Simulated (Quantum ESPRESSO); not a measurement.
**Convergence study of the k-point mesh for Li₂Se (I4mm, 3 atoms in the cell)**

```yaml
crystal:
  lattice:
    - [0.00000, 2.98500, 2.98500]
    - [2.98500, 0.00000, 2.98500]
    - [2.98500, 2.98500, 0.00000]
  atoms:
    - { symbol: Li, position: [0.25000, 0.25000, 0.25000] }
    - { symbol: Li, position: [0.75000, 0.75000, 0.75000] }
    - { symbol: Se, position: [0.00838, 0.00838, 0.99162] }
```

Method: LDA (PZ), GBRV 1.5 ultrasoft (LDA) pseudopotentials (plane waves; Quantum ESPRESSO).

Base settings: ecutwfc = 40 Ry; ecutrho = 200 Ry; occupations = smearing; smearing = fermi-dirac; degauss = 0.000734986 Ry; potentials = {Li: li_lda_v1.4.uspp.F.UPF, Se: se_lda_v1.uspp.F.UPF}; K_POINTS = automatic 7 7 7 0 0 0; conv_thr = 1e-10 Ry; mixing_beta = 0.7.

The second cell is the first with its lattice scaled by 0.98.

Only quantities that move along the ladder and can be compared are tabulated.

The count of work is k-points × plane waves × bands × iterations; it is no time. Core times come from one kind of shared machine, to one figure; runs under 30 s give none.

The starting cell has typed, rounded lattice constants, without a prior relaxation at this level. Its lattice was rescaled by up to half a per cent. One atom was moved a little off its site on purpose.

Steps (K_POINTS): automatic 2 2 2 0 0 0; automatic 3 3 3 0 0 0; automatic 4 4 4 0 0 0; automatic 5 5 5 0 0 0; automatic 6 6 6 0 0 0; automatic 7 7 7 0 0 0; automatic 8 8 8 0 0 0; automatic 9 9 9 0 0 0; automatic 10 10 10 0 0 0; automatic 11 11 11 0 0 0; automatic 12 12 12 0 0 0; automatic 14 14 14 0 0 0; automatic 15 15 15 0 0 0; automatic 17 17 17 0 0 0; automatic 19 19 19 0 0 0; automatic 21 21 21 0 0 0.

**Question.** What is the coarsest K_POINTS that holds the pressure within 0.1 GPa of the last step, with all finer ones?

**Answer.** automatic 4 4 4 0 0 0, at 0.018 of the last step's count of work; the step before is off by 0.35 GPa.

**Question.** What is the coarsest K_POINTS that holds the energy of the compressed cell less the first within 0.2 meV/atom of the last step, with all finer ones?

**Answer.** automatic 5 5 5 0 0 0, at 0.025 of the last step's count of work; the step before is off by 0.44 meV/atom.

| K_POINTS | free energy less the last step's (meV/atom) | energy of the compressed cell less the first (meV/atom) | pressure (GPa) | largest difference of a force vector from the last step's (eV/Å) | gap on the mesh (eV) | count of work / last | core time / last (rough) |
|---|---|---|---|---|---|---|---|
| automatic 2 2 2 0 0 0 | 227.81 | 12.89 | 0.75 | 0.056 | 2.586 | 0.0044 | – |
| automatic 3 3 3 0 0 0 | 26.50 | -4.06 | -1.67 | 0.009 | 3.228 | 0.0074 | – |
| automatic 4 4 4 0 0 0 | 4.32 | -6.07 | -1.96 | 0.002 | 2.779 | 0.018 | – |
| automatic 5 5 5 0 0 0 | 0.79 | -6.42 | -2.01 | 0.000 | 3.049 | 0.025 | – |
| automatic 6 6 6 0 0 0 | 0.16 | -6.49 | -2.02 | 0.000 | 2.786 | 0.037 | – |
| automatic 7 7 7 0 0 0 | 0.03 | -6.50 | -2.02 | 0.000 | 2.923 | 0.055 | – |
| automatic 8 8 8 0 0 0 | 0.01 | -6.50 | -2.02 | 0.000 | 2.787 | 0.081 | – |
| automatic 9 9 9 0 0 0 | 0.00 | -6.51 | -2.02 | 0.000 | 2.870 | 0.10 | – |
| automatic 10 10 10 0 0 0 | 0.00 | -6.51 | -2.02 | 0.000 | 2.787 | 0.14 | 0.1 |
| automatic 11 11 11 0 0 0 | 0.00 | -6.51 | -2.02 | 0.000 | 2.843 | 0.17 | 0.2 |
| automatic 12 12 12 0 0 0 | 0.00 | -6.51 | -2.02 | 0.000 | 2.787 | 0.22 | 0.2 |
| automatic 14 14 14 0 0 0 | 0.00 | -6.51 | -2.02 | 0.000 | 2.787 | 0.34 | 0.3 |
| automatic 15 15 15 0 0 0 | 0.00 | -6.51 | -2.02 | 0.000 | 2.817 | 0.40 | 0.4 |
| automatic 17 17 17 0 0 0 | 0.00 | -6.51 | -2.02 | 0.000 | 2.810 | 0.56 | 0.5 |
| automatic 19 19 19 0 0 0 | 0.00 | -6.51 | -2.02 | 0.000 | 2.806 | 0.76 | 0.7 |
| automatic 21 21 21 0 0 0 | 0.00 | -6.51 | -2.02 | 0.000 | 2.802 | 1.0 | 1 |

The energy difference between the two cells stays within 1 meV/atom of the last step's from automatic 4 4 4 0 0 0 on, the total only from automatic 5 5 5 0 0 0 on: much of the error is common to both cells and cancels.

The gap on the mesh jumps up and down from mesh to mesh; it is no smooth measure of convergence.
